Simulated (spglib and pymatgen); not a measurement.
# Sc2BeB2Ir5 structure problem

Here is the system:

```xyz
20
Lattice="9.3208 0.0000 0.0000 0.0000 9.3208 0.0000 0.0000 0.0000 2.9736" Properties=species:S:1:pos:R:3 pbc="T T T"
Sc     6.3051     1.6447     0.0000
Sc     3.0158     7.6762     0.0000
Sc     7.6762     6.3051     0.0000
Sc     1.6447     3.0158     0.0000
Be     0.0000     0.0000     0.0000
Be     4.6604     4.6604     0.0000
B      1.1942     5.8546     0.0000
B      8.1266     3.4662     0.0000
B      3.4662     1.1942     0.0000
B      5.8546     8.1266     0.0000
Ir     1.9430     0.6355     1.4868
Ir     7.3778     8.6853     1.4868
Ir     8.6853     1.9430     1.4868
Ir     0.6355     7.3778     1.4868
Ir     6.6034     4.0249     1.4868
Ir     2.7174     5.2959     1.4868
Ir     4.0249     2.7174     1.4868
Ir     5.2959     6.6034     1.4868
Ir     4.6604     0.0000     1.4868
Ir     0.0000     4.6604     1.4868
```

Q: Reduce this cell to its standard setting and name the space group.

A: Tetragonal, point group 4/mmm, Pearson symbol tP20; the primitive cell holds 20 atoms. Sites, in one of the equivalent choices of origin:

Space group P4/mbm (No. 127); a = b = 9.321 Å, c = 2.974 Å, α = β = γ = 90.00°

```
atom  site  symmetry       x       y       z
----  ----  --------  ------  ------  ------
Sc      4g      m.2m  0.1764  0.3236  0.0000
Be      2a     4/m..  0.0000  0.0000  0.0000
B       4g      m.2m  0.3719  0.1281  0.0000
Ir      8j       m..  0.2085  0.0682  0.5000
Ir      2c      m.mm  0.0000  0.5000  0.5000
```

Structure: Materials Project mp-1208984, relaxed with DFT. (spglib and pymatgen; tolerance 0.01 Å.)
